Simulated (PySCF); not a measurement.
Gas-phase reaction: 6 SiH₂Cl + 2 HF = i-Si₄H₁₀ + 2 SiH₂F + 3 Cl₂

Method: PySCF energies plus ideal-gas RRHO corrections (1 bar). † marks an energy on the PBE0/def2-TZVP geometry and frequencies; other levels use their own. MP2 and CCSD(T) freeze the core. 6-31G* has spherical d functions here. Open shells (unrestricted): SiH₂Cl (multiplicity 2), SiH₂F (multiplicity 2); the rest are closed-shell singlets. B3LYP is the form with VWN-RPA correlation. SiH₂Cl, SiH₂F: computed as isolated molecules; such fragments, hydroxides, amides, oligomers or adducts are transient or little studied in the gas. MP2 isn't extrapolated to the basis-set limit; its ΔH°(298 K) is 255.8 kJ in def2-SVP and 223.2 kJ in def2-TZVPP. CCSD(T) isn't extrapolated to the basis-set limit. The harmonic model lacks anharmonicity and excited electronic states, which grow with temperature; levels with a mode under 35 cm⁻¹ are left out. Internal rotation in i-Si₄H₁₀ is treated as a harmonic vibration of one conformer, which makes the entropy rough.

| level | ΔE electronic, kJ | ΔH°(298 K), kJ | ΔS°(298 K), J/K | ΔG°(600 K), kJ |
|---|---|---|---|---|
| B3LYP/6-31G* | 110 | 118 | -342 | 323 |
| CCSD(T)/def2-SVP† | 202 | 207 | -343 | 412 |
| HF/6-31G* | 347 | 353 | -346 | 560 |
| MP2/def2-TZVPP† | 218 | 223 | -343 | 428 |
| PBE/def2-TZVP† | 135 | 141 | -343 | 345 |
| PBE0/def2-SVP† | 197 | 202 | -343 | 407 |
| PBE0/def2-TZVP | 170 | 176 | -343 | 380 |
| ωB97M-V/def2-TZVP† | 136 | 141 | -343 | 346 |
ΔH° is lowest at B3LYP/6-31G* and highest at HF/6-31G*. No reference value is set beside these.
